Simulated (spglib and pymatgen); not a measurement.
**Nd2MoC2 structure problem**

```cif
data_C8Mo4Nd8
_chemical_formula_sum 'Nd8 Mo4 C8'
_space_group_name_H-M_alt 'P42/mnm'
_space_group_IT_number 136
_space_group_name_Hall '-P 4n 2n'
_cell_length_a 5.82844
_cell_length_b 5.82844
_cell_length_c 10.36777
_cell_angle_alpha 90.000
_cell_angle_beta 90.000
_cell_angle_gamma 90.000
loop_
_atom_site_label
_atom_site_type_symbol
_atom_site_symmetry_multiplicity
_atom_site_Wyckoff_symbol
_atom_site_fract_x
_atom_site_fract_y
_atom_site_fract_z
_atom_site_occupancy
Nd1 Nd 8 j 0.30271 0.30271 0.34443 1
Mo1 Mo 4 f 0.32442 0.32442 0.00000 1
C1 C 4 c 0.00000 0.50000 0.00000 1
C2 C 4 e 0.00000 0.00000 0.35686 1
```

Compute the powder pattern for Cu Kα radiation (λ = 1.54184 Å).

Simulated powder pattern, Cu Kα, λ = 1.54184 Å (kinematic, ideal powder, no thermal factors, no anomalous dispersion; the 30 strongest lines at most, above 1 %, up to 2θ = 90°):

| 2θ (°) | d (Å) | I/Imax (%) | hkl |
|---|---|---|---|
| 21.56 | 4.121 | 3.7 | (110) |
| 23.23 | 3.830 | 9.8 | (111) |
| 30.06 | 2.973 | 20 | (103) |
| 30.68 | 2.914 | 41 | (200) |
| 33.85 | 2.648 | 100 | (113) |
| 34.41 | 2.607 | 50 | (210) |
| 34.61 | 2.592 | 2.5 | (004) |
| 43.49 | 2.081 | 10 | (213) |
| 43.94 | 2.061 | 12 | (220) |
| 46.91 | 1.937 | 4.1 | (204) |
| 49.45 | 1.843 | 4.6 | (310) |
| 50.28 | 1.815 | 2.8 | (311) |
| 51.64 | 1.770 | 7.9 | (223) |
| 52.99 | 1.728 | 8.9 | (006) |
| 54.16 | 1.694 | 27 | (303) |
| 56.59 | 1.626 | 11 | (313) |
| 56.97 | 1.617 | 2.4 | (320) |
| 62.49 | 1.486 | 9.7 | (206) |
| 63.54 | 1.464 | 16 | (323) |
| 64.73 | 1.440 | 14 | (216) |
| 66.10 | 1.414 | 15 | (410) |
| 67.16 | 1.394 | 2.5 | (117) |
| 68.27 | 1.374 | 5.1 | (330) |
| 71.22 | 1.324 | 4.6 | (226) |
| 75.40 | 1.261 | 2.4 | (316) |
| 78.42 | 1.219 | 9.4 | (423) |
| 82.80 | 1.166 | 2.0 | (430) |
| 88.03 | 1.109 | 5.0 | (119) |
| 88.53 | 1.105 | 7.4 | (503)+(433) |
| 89.59 | 1.094 | 13 | (416) |

Structure: Materials Project mp-603912, relaxed with DFT. Analysis: spglib and pymatgen, 0.01 Å.
